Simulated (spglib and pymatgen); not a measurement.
# YRh3: a form to analyse

```cif
data_Rh18Y6
_chemical_formula_sum 'Y6 Rh18'
_space_group_name_H-M_alt 'P63/mmc'
_space_group_IT_number 194
_space_group_name_Hall '-P 6c 2c'
_cell_length_a 5.22937
_cell_length_b 5.22937
_cell_length_c 17.38108
_cell_angle_alpha 90.000
_cell_angle_beta 90.000
_cell_angle_gamma 120.000
loop_
_atom_site_label
_atom_site_type_symbol
_atom_site_symmetry_multiplicity
_atom_site_Wyckoff_symbol
_atom_site_fract_x
_atom_site_fract_y
_atom_site_fract_z
_atom_site_occupancy
Y1 Y 4 f 0.66667 0.33333 0.04219 1
Y2 Y 2 d 0.66667 0.33333 0.25000 1
Rh1 Rh 12 k 0.16721 0.33442 0.12647 1
Rh2 Rh 2 c 0.33333 0.66667 0.25000 1
Rh3 Rh 2 b 0.00000 0.00000 0.25000 1
Rh4 Rh 2 a 0.00000 0.00000 0.00000 1
```

### Question
List the strongest reflections for Cu Kα radiation (λ = 1.54184 Å).

### Answer
Simulated powder pattern, Cu Kα, λ = 1.54184 Å (kinematic, ideal powder, no thermal factors, no anomalous dispersion; the 30 strongest lines at most, above 1 %, up to 2θ = 90°):

```
2θ (°)  I/Imax (%)          hkl
------  ----------  -----------
19.60           11   (1 0 -1 0)
20.26           14   (1 0 -1 1)
20.44          3.9       (0004)
32.47           27   (1 0 -1 5)
34.30           22   (1 1 -2 0)
39.81          8.9   (2 0 -2 0)
40.16           35   (2 0 -2 1)
40.25          100   (1 1 -2 4)
41.47           15   (1 0 -1 7)
41.57           27       (0008)
42.88           42   (2 0 -2 3)
45.15           21   (2 0 -2 4)
46.35          9.1   (1 0 -1 8)
46.80          5.7   (1 1 -2 6)
47.95          8.4   (2 0 -2 5)
60.27          8.7   (2 1 -3 5)
61.42          3.9   (3 0 -3 0)
63.29           13   (2 0 -2 9)
64.36          5.4  (1 1 -2 10)
65.45           23   (3 0 -3 4)
66.33          6.9   (2 1 -3 7)
69.97          5.4   (2 1 -3 8)
72.27           25   (2 2 -4 0)
73.02          5.0  (2 0 -2 11)
74.96          5.7  (1 1 -2 12)
78.37          7.2  (2 0 -2 12)
84.07          5.4  (2 0 -2 13)
86.06          3.8   (4 0 -4 1)
86.98           19   (2 2 -4 8)
87.86          5.2   (4 0 -4 3)
```

The structure is the DFT-relaxed one (GGA, GGA+U or r2SCAN) of Materials Project entry mp-1191413. Analysis: spglib and pymatgen, 0.01 Å.
